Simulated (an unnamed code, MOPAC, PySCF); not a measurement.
Potential energy curve for BBe (anion, charge -1), lowest triplet found (which spin is the ground state isn't settled by this scan).

- PM6, unrestricted, heats of formation (MOPAC)
- NEVPT2 = unnamed code with SC NEVPT2 on CASSCF(6,8)/aug-cc-pVDZ, frozen core
- UKS-B3LYP/3-21G = unrestricted B3LYP/3-21G run with PySCF

Energies are in kJ/mol, each relative to the lowest point of its own curve between 1.50 and 2.26 Å, where full CI is lowest.

```json
[
 {"R / Å": "1.30", "PM6": "187.2", "NEVPT2": "363.5", "UKS-B3LYP/3-21G": "329.0"},
 {"R / Å": "1.39", "PM6": "110.9", "NEVPT2": "…", "UKS-B3LYP/3-21G": "192.3"},
 {"R / Å": "1.50", "PM6": "49.1", "NEVPT2": "110.3", "UKS-B3LYP/3-21G": "88.0"},
 {"R / Å": "1.57", "PM6": "24.5", "NEVPT2": "65.2", "UKS-B3LYP/3-21G": "47.5"},
 {"R / Å": "1.65", "PM6": "…", "NEVPT2": "31.2", "UKS-B3LYP/3-21G": "…"},
 {"R / Å": "1.73", "PM6": "…", "NEVPT2": "11.4", "UKS-B3LYP/3-21G": "4.4"},
 {"R / Å": "1.76", "PM6": "0.0", "NEVPT2": "…", "UKS-B3LYP/3-21G": "1.8"},
 {"R / Å": "1.81", "PM6": "1.0", "NEVPT2": "…", "UKS-B3LYP/3-21G": "0.0"},
 {"R / Å": "1.86", "PM6": "4.1", "NEVPT2": "0.0", "UKS-B3LYP/3-21G": "1.0"},
 {"R / Å": "1.94", "PM6": "12.2", "NEVPT2": "1.5", "UKS-B3LYP/3-21G": "6.7"},
 {"R / Å": "2.02", "PM6": "22.6", "NEVPT2": "7.2", "UKS-B3LYP/3-21G": "16.0"},
 {"R / Å": "2.15", "PM6": "38.7", "NEVPT2": "21.8", "UKS-B3LYP/3-21G": "35.0"},
 {"R / Å": "2.26", "PM6": "46.4", "NEVPT2": "—", "UKS-B3LYP/3-21G": "52.2"}
]
```

Problem. What belongs in the gaps?

Solution. 
- 1.39, NEVPT2: 221.6
- 1.65, PM6: 7.7
- 1.65, UKS-B3LYP/3-21G: 19.0
- 1.73, PM6: 0.6
- 1.76, NEVPT2: 6.8
- 1.81, NEVPT2: 2.0

A dash means that the run gave no value there, or that the column was ended at a point which the program doubted or which failed a test of continuity chosen for this set; such a test can also cut sound points.

The scan ran from 1.30 to 6.06 Å; beyond the distances shown full CI changes its symmetry label. Where the anion isn't bound against loss of the electron, the finite basis alone holds it. The unrestricted determinant behind UKS-B3LYP/3-21G is spin-contaminated at 1.30 to 2.26 Å (<S²> up to 2.8, against 2.00 for a pure triplet).
